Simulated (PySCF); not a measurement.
**Computed properties of C5H7N, SMILES CC/C=C\C#N**

(Z)-pent-2-enenitrile (C5H7N), SMILES CC/C=C\C#N. Geometry optimised at B3LYP-D3(BJ)/def2-SVP. The values are those of a single conformer. All values are computed for the isolated molecule unless a solvent is named; none is compared with measurement here.

**Structure.** All 33 harmonic modes at B3LYP-D3(BJ)/def2-SVP (PySCF) are real, so it is a minimum. With heavy atoms numbered as in [CH3:1][CH2:2]/[CH:3]=[CH:4]\[C:5]#[N:6], the shortest bond between them is C5–N6 at 1.162 Å and the longest C1–C2 at 1.535 Å.

**Vibrations.** The strongest infrared lines (harmonic, unscaled, degenerate partners summed) lie at 765 cm⁻¹ (31 km/mol, H 62 %, C 37 %), 3032 cm⁻¹ (25 km/mol, H 97 %), 3115 cm⁻¹ (21 km/mol, H 91 %, C 9 %). The softest mode is at 53 cm⁻¹ and the zero-point energy is 67.4 kcal/mol.

**Electronic structure.** PBE0/def2-TZVP (PySCF) places the frontier levels at -7.92 and -1.42 eV, a gap of 6.50 eV, and gives a dipole moment of 4.33 D and a mean polarisability of 65.5 bohr³. PBE/def2-TZVP (PySCF) at the same geometry gives -6.82 and -2.37 eV, so its gap is 2.05 eV narrower. An orbital gap is neither the optical nor the fundamental gap.

**Excitations.** TDA-M06-2X/def2-SVPD (PySCF) has S1 at 6.25 eV (198 nm, f = 0.000, dark); the most intense of the 10 singlets computed lies at 6.60 eV (f = 0.49). T1 (TDA) is at 3.99 eV, 2.26 eV under S1. TDA-PBE/def2-SVPD (PySCF) puts S1 at 5.81 eV. No vertical singlet excitation falls in the visible range (under 3.1 eV).

**NMR.** GIAO shifts at B3LYP/pcSseg-1 (PySCF) (non-relativistic, atoms alike by connectivity averaged): ¹³C from 18.0 to 170.3 ppm against TMS; ¹H from 1.4 to 6.7 ppm against TMS.

**Solvation.** SMD-PBE0/6-31G* (PySCF) gives -2.4 kcal/mol in water, -5.9 kcal/mol in 2-propanol, -5.0 kcal/mol in 1-octanol (1 M in both phases, gas-phase geometry); of these solvents 2-propanol holds the molecule best.
